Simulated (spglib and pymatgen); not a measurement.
## Yb2PbAu2 structure problem

```
Yb2PbAu2
1.0
    8.24822     0.00000     0.00000
    0.00000     8.24822     0.00000
    0.00000     0.00000     3.61067
Yb Pb Au
4 2 4
Direct
  0.32722   0.82722   0.00000
  0.67278   0.17278   0.00000
  0.17278   0.32722   0.00000
  0.82722   0.67278   0.00000
  0.00000   0.00000   0.50000
  0.50000   0.50000   0.50000
  0.37627   0.12373   0.50000
  0.62373   0.87627   0.50000
  0.87627   0.37627   0.50000
  0.12373   0.62373   0.50000
```

Question: Give the reciprocal lattice vectors (with 2π) and the volume of the Brillouin zone.

Answer: rows in 1/Å:
```
0.7618  0.0000  0.0000
0.0000  0.7618  0.0000
0.0000  0.0000  1.7402
```

Zone volume 1.010 Å⁻³.

Question: Reduce the Γ-centred 4×4×6 Monkhorst–Pack mesh by symmetry and time reversal: how many points are left?

Answer: 24 of 96.

Coordinates from mp-1205295 of the Materials Project (computed, not measured). (spglib and pymatgen; tolerance 0.01 Å.)
